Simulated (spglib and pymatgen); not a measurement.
Space group C2/c (No. 15); a = 6.7237 Å, b = 8.8908 Å, c = 7.2389 Å, α = 90.00°, β = 114.65°, γ = 90.00°

```csv
atom,site,symmetry,x,y,z
Na,4e,2,0.0000,0.3331,0.2500
Ge,4e,2,0.0000,0.6859,0.2500
Sb,4a,-1,0.0000,0.0000,0.0000
O,4e,2,0.0000,0.0791,0.2500
O,8f,1,0.1104,0.2024,0.6155
O,8f,1,0.3083,0.0627,0.0777
```

### Question
Expand the sites to the full conventional cell.

### Answer
32 atoms, in fractional coordinates:

```json
[
 {"atom": "Na", "x": "0.0000", "y": "0.3331", "z": "0.2500"},
 {"atom": "Na", "x": "0.0000", "y": "0.6669", "z": "0.7500"},
 {"atom": "Na", "x": "0.5000", "y": "0.1669", "z": "0.7500"},
 {"atom": "Na", "x": "0.5000", "y": "0.8331", "z": "0.2500"},
 {"atom": "Ge", "x": "0.0000", "y": "0.3141", "z": "0.7500"},
 {"atom": "Ge", "x": "0.0000", "y": "0.6859", "z": "0.2500"},
 {"atom": "Ge", "x": "0.5000", "y": "0.1859", "z": "0.2500"},
 {"atom": "Ge", "x": "0.5000", "y": "0.8141", "z": "0.7500"},
 {"atom": "Sb", "x": "0.0000", "y": "0.0000", "z": "0.0000"},
 {"atom": "Sb", "x": "0.0000", "y": "0.0000", "z": "0.5000"},
 {"atom": "Sb", "x": "0.5000", "y": "0.5000", "z": "0.0000"},
 {"atom": "Sb", "x": "0.5000", "y": "0.5000", "z": "0.5000"},
 {"atom": "O", "x": "0.0000", "y": "0.0791", "z": "0.2500"},
 {"atom": "O", "x": "0.0000", "y": "0.9209", "z": "0.7500"},
 {"atom": "O", "x": "0.5000", "y": "0.4209", "z": "0.7500"},
 {"atom": "O", "x": "0.5000", "y": "0.5791", "z": "0.2500"},
 {"atom": "O", "x": "0.1104", "y": "0.2024", "z": "0.6155"},
 {"atom": "O", "x": "0.1104", "y": "0.7976", "z": "0.1155"},
 {"atom": "O", "x": "0.3896", "y": "0.2976", "z": "0.3845"},
 {"atom": "O", "x": "0.3896", "y": "0.7024", "z": "0.8845"},
 {"atom": "O", "x": "0.6104", "y": "0.2976", "z": "0.1155"},
 {"atom": "O", "x": "0.6104", "y": "0.7024", "z": "0.6155"},
 {"atom": "O", "x": "0.8896", "y": "0.2024", "z": "0.8845"},
 {"atom": "O", "x": "0.8896", "y": "0.7976", "z": "0.3845"},
 {"atom": "O", "x": "0.1917", "y": "0.4373", "z": "0.9223"},
 {"atom": "O", "x": "0.1917", "y": "0.5627", "z": "0.4223"},
 {"atom": "O", "x": "0.3083", "y": "0.0627", "z": "0.0777"},
 {"atom": "O", "x": "0.3083", "y": "0.9373", "z": "0.5777"},
 {"atom": "O", "x": "0.6917", "y": "0.0627", "z": "0.4223"},
 {"atom": "O", "x": "0.6917", "y": "0.9373", "z": "0.9223"},
 {"atom": "O", "x": "0.8083", "y": "0.4373", "z": "0.5777"},
 {"atom": "O", "x": "0.8083", "y": "0.5627", "z": "0.0777"}
]
```

Structure: Materials Project mp-6526, relaxed with DFT. By spglib and pymatgen, symprec 0.01 Å.
